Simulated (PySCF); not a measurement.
Computed shifts of a molecule C2H6FNSi, KT2/pcSseg-1 (PySCF), GIAO, gas phase, atoms alike by connectivity averaged where their shifts nearly agree, in ppm (number of nuclei): ²⁹Si: -22.6 (1). ¹⁵N: 43.7 (1). ¹⁹F: -189.1 (1). ¹³C: 140.3 (1), 130.7 (1). ¹H: 6.59 (2), 6.19 (1), 5.27 (1), 1.75 (1), 1.49 (1). References: ²⁹Si against TMS (σ = 361.9 ppm); ¹⁵N against NH3 (σ = 266.2 ppm); ¹⁹F against CFCl3 (σ = 127.1 ppm); ¹³C against TMS (σ = 185.1 ppm); ¹H against TMS (σ = 31.47 ppm), references at their B3LYP-D3(BJ)/def2-TZVP geometries, non-relativistic. Geometry optimised at ωB97X-D3(BJ)/def2-SVP. The values are those of a single conformer.

### Question
Pick the molecule that these values belong to.
A) C=C[SiH](N)F
B) C=C(F)[SiH2]N
C) C/N=C\[SiH2]F
D) F[SiH]1CNC1

### Answer
A, C=C[SiH](N)F
